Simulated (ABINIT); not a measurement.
Input and output of a self-consistent single point for Ta (Im-3m, 1 atom in the cell) (ABINIT)

Method: PBE, norm-conserving pseudopotentials (PseudoDojo nc-sr-05 PBE standard) (plane waves; ABINIT).

This input was run:

```
# Ta, PseudoDojo nc-sr-05 PBE standard
pp_dirpath "./"
pseudos "Ta.upf"
acell 3*1.0
rprim
        -3.1336383462    3.1336383462    3.1336383462
         3.1336383462   -3.1336383462    3.1336383462
         3.1336383462    3.1336383462   -3.1336383462
natom 1
ntypat 1
znucl 73
typat 1
xred    0.0000000000    0.0000000000    0.0000000000
ecut 29 Ha
occopt 7
tsmear 0.00367493
nband 12
kptopt 1
ngkpt 10 10 10
nshiftk 1
shiftk 0 0 0
nstep 80
tolvrs 1.0e-10
prtwf 0
prtden 0
enunit 1
```

The program printed (abridged):

```
 Symmetries : space group Im -3 m (#229); Bravais cI (body-center cubic)

 -outvars: echo values of preprocessed input variables --------
            acell      1.0000000000E+00  1.0000000000E+00  1.0000000000E+00 Bohr
             ecut      2.90000000E+01 Hartree
           enunit           1
              ixc     -101130
         kptrlatt       10    0    0      0   10    0      0    0   10
          kptrlen      5.42762083E+01
            natom           1
            nband          12
            ngfft          30      30      30
             nkpt          47
            nstep          80
             nsym          48
           ntypat           1
           occopt           7
            rprim     -3.1336383462E+00  3.1336383462E+00  3.1336383462E+00
                       3.1336383462E+00 -3.1336383462E+00  3.1336383462E+00
                       3.1336383462E+00  3.1336383462E+00 -3.1336383462E+00
          spgroup         229
           tolvrs      1.00000000E-10
           tsmear      3.67493000E-03 Hartree
            typat      1
            znucl       73.00000

== DATASET  1 ==================================================================

 Real(R)+Recip(G) space primitive vectors, cartesian coordinates (Bohr,Bohr^-1):
 R(1)= -3.1336383  3.1336383  3.1336383  G(1)=  0.0000000  0.1595589  0.1595589
 R(2)=  3.1336383 -3.1336383  3.1336383  G(2)=  0.1595589  0.0000000  0.1595589
 R(3)=  3.1336383  3.1336383 -3.1336383  G(3)=  0.1595589  0.1595589  0.0000000
 Unit cell volume ucvol=  1.2308542E+02 bohr^3
 Angles (23,13,12)=  1.09471221E+02  1.09471221E+02  1.09471221E+02 degrees

 getcut: wavevector=  0.0000  0.0000  0.0000  ngfft=  30  30  30
         ecut(hartree)=     29.000   => boxcut(ratio)=   2.28007

12 -101130 3 -1 1450                          pspcod,pspxc,lmax,lloc,mmax
     nproj     2     2     2     2

   2.81919944E+02                                ecore*ucvol(ha*bohr**3)

_setup2: Arith. and geom. avg. npw (full set) are     917.851     917.827

--- !BeginCycle
solver: {iscf: 7, nstep: 80, nline: 4, wfoptalg: 0, }
tolerances: {tolvrs: 1.00E-10, }
...

     iter   Etot(hartree)      deltaE(h)  residm     vres2
 ETOT  1  -65.083047409558    -6.508E+01 8.898E-02 2.058E+01
 ETOT  2  -65.103415010365    -2.037E-02 5.768E-03 1.471E+00
 ETOT  3  -65.103709579400    -2.946E-04 1.634E-03 1.335E-03
 ETOT  4  -65.103709841764    -2.624E-07 1.023E-03 1.138E-05
 ETOT  5  -65.103709843933    -2.169E-09 2.806E-04 1.097E-07
 ETOT  6  -65.103709843951    -1.805E-11 4.611E-04 1.040E-10
 ETOT  7  -65.103709843953    -1.421E-12 8.644E-05 3.781E-13

 At SCF step    7       vres2   =  3.78E-13 < tolvrs=  1.00E-10 =>converged.

 Cartesian components of stress tensor (hartree/bohr^3)
  sigma(1 1)= -6.41315449E-05  sigma(3 2)=  0.00000000E+00
  sigma(2 2)= -6.41315449E-05  sigma(3 1)=  0.00000000E+00
  sigma(3 3)= -6.41315449E-05  sigma(2 1)=  0.00000000E+00

 ----iterations are completed or convergence reached----

 reduced coordinates (array xred) for    1 atoms
       0.000000000000      0.000000000000      0.000000000000
 cartesian forces (eV/Angstrom) at end:
    1     -0.00000000000000    -0.00000000000000    -0.00000000000000
 frms,max,avg= 0.0000000E+00 0.0000000E+00   0.000E+00  0.000E+00  0.000E+00 e/A
 length scales=  1.000000000000  1.000000000000  1.000000000000 bohr
              =  0.529177208590  0.529177208590  0.529177208590 angstroms
 Fermi (or HOMO) energy (eV) =  13.40984   Average Vxc (eV)= -13.03245
 Eigenvalues (   eV  ) for nkpt=  47  k points:
 kpt#   1, nband= 12, wtk=  0.00100, kpt=  0.0000  0.0000  0.0000 (reduced coord)
 -53.81653  -19.74376  -19.74376  -19.74376    5.53395   14.11384   14.11384   14.11384
  17.34807   17.34807   27.94451   27.94451
 prteigrs : prtvol=0 or 1, do not print more k-points.

--- !EnergyTerms
comment             : Components of total free energy in Hartree
kinetic             :  1.71278122904423E+01
hartree             :  7.38607790914583E+00
xc                  : -1.48001360332959E+01
Ewald energy        : -4.90668023092741E+01
psp_core            :  2.29044142645811E+00
local_psp           : -3.26917196340421E+01
non_local_psp       :  4.65077000299852E+00
internal            : -6.51035563475673E+01
'-kT*entropy'       : -1.53496385317061E-04
total_energy        : -6.51037098439526E+01
total_energy_eV     : -1.77156203927386E+03
band_energy         : -6.33103608828733E+00
...

-Cartesian components of stress tensor (GPa)         [Pressure=  1.8868E+00 GPa]
- sigma(1 1)= -1.88681488E+00  sigma(3 2)=  0.00000000E+00
- sigma(2 2)= -1.88681488E+00  sigma(3 1)=  0.00000000E+00
- sigma(3 3)= -1.88681488E+00  sigma(2 1)=  0.00000000E+00

 Calculation completed.
```

The run converged in 7 iterations.

The starting cell has typed, rounded lattice constants, without a prior relaxation at this level. Its lattice was rescaled by up to half a per cent. Spin polarisation is off.
